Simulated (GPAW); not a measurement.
## 1 ML Fe on Cu(001), 3 substrate layers: from the magnetic state to anisotropy

Wanted: anisotropy for 1 ML Fe on Cu(001), 3 substrate layers, with the cost of each step.

Method: LDA; plane waves with GPAW's PAW setups, scalar-relativistic, in GPAW 26.7.0.

This is a report of a sequence of runs, with most program output left out.

## (1) The structure

The cell holds 4 atoms: 3 Cu and 1 Fe. Its edges and angles: a = 2.556 Å, b = 2.556 Å, c = 19.397 Å, α = 90.0°, β = 90.0°, γ = 90.0°. pseudomorphic film on the substrate's lattice, hard-sphere layer spacings, unrelaxed, 14 A of vacuum. Vacuum lies along c.

Structure file:

```cif
data_structure
_symmetry_space_group_name_H-M 'P 1'
_symmetry_Int_Tables_number 1
_cell_length_a 2.5562
_cell_length_b 2.5562
_cell_length_c 19.3968
_cell_angle_alpha 90.000
_cell_angle_beta 90.000
_cell_angle_gamma 90.000
_cell_volume 126.74
loop_
_atom_site_label
_atom_site_type_symbol
_atom_site_fract_x
_atom_site_fract_y
_atom_site_fract_z
_atom_site_occupancy
Cu1 Cu 0.00000 0.00000 0.36088 1
Cu2 Cu 0.50000 0.50000 0.45407 1
Cu3 Cu 0.00000 0.00000 0.54726 1
Fe4 Fe 0.50000 0.50000 0.63912 1
```

## (2) The magnetic state

All later steps read the density of this run.

The input, order1.py:

```python
import json
import numpy as np
from ase import Atoms
from ase.parallel import paropen, parprint
from gpaw import GPAW

atoms = Atoms(['Cu', 'Cu', 'Cu', 'Fe'],
    cell=[[2.556191, 0.0, 0.0],
         [0.0, 2.556191, 0.0],
         [0.0, 0.0, 19.396817]],
    scaled_positions=[[0.0, 0.0, 0.360884],
         [0.5, 0.5, 0.454069],
         [0.0, 0.0, 0.547255],
         [0.5, 0.5, 0.639116]],
    pbc=True,
    magmoms=[0.0, 0.0, 0.0, 2.8])
atoms.calc = GPAW(mode={'name': 'pw', 'ecut': 550},
    xc='LDA',
    kpts={'size': (10, 10, 1), 'gamma': True},
    occupations={'name': 'fermi-dirac', 'width': 0.05},
    convergence={'density': 1e-05, 'energy': 1e-05},
    maxiter=200,
    symmetry={'tolerance': 1e-4},
    txt='order1.txt')
e = atoms.get_potential_energy(force_consistent=True)
res = {'free_energy': e, 'energy_sigma0': atoms.get_potential_energy(), 'fermi_energy': atoms.calc.get_fermi_level()}
res['moments'] = atoms.get_magnetic_moments().tolist()
res['total'] = atoms.get_magnetic_moment()
parprint('site moments (muB):', np.round(res['moments'], 3))
parprint(f"total moment: {res['total']:.3f} muB")
parprint(f'free energy: {e:.6f} eV')
atoms.calc.write('order1.gpw')
with paropen('results.json', 'w') as f:
    json.dump(res, f)
```

Launch:

```
$ OMP_NUM_THREADS=1 mpirun -n 4 gpaw python order1.py > order1.log
```

The job ended after 28 s (4 MPI ranks of Intel Xeon 6975P-C (Granite Rapids), shared host; peak memory 0.92 GiB).

Spin moment in the augmentation sphere by atom:

| atom | spin moment in the augmentation sphere (μB) |
| --- | --- |
| Cu1 | 0.00 |
| Cu2 | -0.02 |
| Cu3 | 0.05 |
| Fe4 | 2.65 |

Numbers from this step:

* magnetization: 2.758 μB
* final state: ferromagnetic

After 25 cycles the largest moment stands at 2.65 μB.

## (3) States for the response

The steps that follow sum over empty states, which the ground-state run does not converge; 38 states a spin are converged here at the frozen density and written with their wave functions.

It starts from the saved density of the lowest of the states tried.

The input, nscf.py:

```python
from gpaw import GPAW

calc = GPAW('order1.gpw').fixed_density(
    kpts={'size': (10, 10, 1), 'gamma': True},
    nbands=42,
    convergence={'bands': 38, 'eigenstates': 1e-9},
    eigensolver='ppcg',
    parallel={'domain': 1},
    txt='nscf.txt')
calc.write('nscf.gpw', mode='all')
```

Launch:

```
$ OMP_NUM_THREADS=1 mpirun -n 4 gpaw python nscf.py > nscf.log
```

Elapsed: 43 s, on 4 MPI ranks; peak memory 1.1 GiB.

## (4) Easy axis by the force theorem

Spin–orbit coupling is added in the basis of the saved states for each direction of the moments. The change in the band energy is the anisotropy energy, with no new self-consistent run.

The input, anisotropy.py:

```python
import json
import numpy as np
from ase.parallel import paropen, parprint
from gpaw import GPAW
from gpaw.spinorbit import soc_eigenstates

calc = GPAW('nscf.gpw')
angles = [[0.0, 0.0], [90.0, 0.0], [90.0, 90.0], [15.0, 0.0], [30.0, 0.0], [45.0, 0.0], [60.0, 0.0], [75.0, 0.0]]  # theta, phi in degrees
res = {'rows': []}
for scale in [1.0]:
    e0 = None
    for theta, phi in angles:
        soc = soc_eigenstates(calc, n2=38, scale=scale, theta=theta, phi=phi)
        e = soc.calculate_band_energy()
        e0 = e if e0 is None else e0
        orbital = soc.get_orbital_magnetic_moments()
        res['rows'].append([scale, theta, phi, 1000 * (e - e0), orbital.tolist()])
        parprint(f'scale {scale} theta {theta:6.1f} phi {phi:6.1f}  dE = {1000 * (e - e0):9.4f} meV  |L| =', np.round(np.linalg.norm(orbital, axis=1), 4))
with paropen('results.json', 'w') as f:
    json.dump(res, f)
```

Launch:

```
$ OMP_NUM_THREADS=1 mpirun -n 4 gpaw python anisotropy.py > anisotropy.log
```

Run time: 3.9 s. Hardware: 4 MPI ranks; peak memory 0.72 GiB; 14 s of CPU time.

Directions, in the order of the table: the normal; the first cell vector; the in-plane normal to it; 0.17 of the way from the normal to the first cell vector; 0.33 of the way from the normal to the first cell vector; 0.50 of the way from the normal to the first cell vector; 0.67 of the way from the normal to the first cell vector; 0.83 of the way from the normal to the first cell vector.

Theta from the Cartesian z axis, phi from x; spin up lies along the direction. Anisotropy, by row:

| spin-orbit scale | theta (degrees) | phi (degrees) | band energy less the first direction's (meV a cell) | orbital moment of atom 4 along the direction (μB) | sum of orbital moments along the direction (μB a cell) |
| --- | --- | --- | --- | --- | --- |
| 1 | 0 | 0 | 0 | 0.09159 | 0.09674 |
| 1 | 90 | 0 | -0.1079 | 0.09415 | 0.09935 |
| 1 | 90 | 90 | -0.1079 | 0.09415 | 0.09935 |
| 1 | 15 | 0 | -0.007697 | 0.09175 | 0.09691 |
| 1 | 30 | 0 | -0.02838 | 0.09221 | 0.09738 |
| 1 | 45 | 0 | -0.05582 | 0.09284 | 0.09803 |
| 1 | 60 | 0 | -0.08233 | 0.09349 | 0.09869 |
| 1 | 75 | 0 | -0.1011 | 0.09398 | 0.09917 |

## (5) Results

- state: ferromagnetic
- largest site moment: 2.65 μB
- spread of the directions' energies: 0.108 meV a cell
- easiest direction tried: the plane normal to the layer's normal

In words: About the ferromagnetic state the directions differ by 0.108 meV a cell, with the plane normal to the layer's normal easiest. The anisotropy comes from the force theorem at a frozen potential; it needs a check on a finer mesh, and shape anisotropy is not in it.

[Logs and program files are shortened in this print: banners, set-up blocks, solver, clock and traceback lines can be left out without a mark of their own.]

[Logs are printed without paths, hosts, clocks, repeated set-up lines and the standing remarks that a program may print on its own settings, such as how far it seeks lower states.]

[Hosts, paths, dates, database ids (printed as entryN), source tags and the programs' standing remarks are cut or masked in the printed files.]

[Where a cell is said to come from a database of computed structures, the database is the Materials Project.]
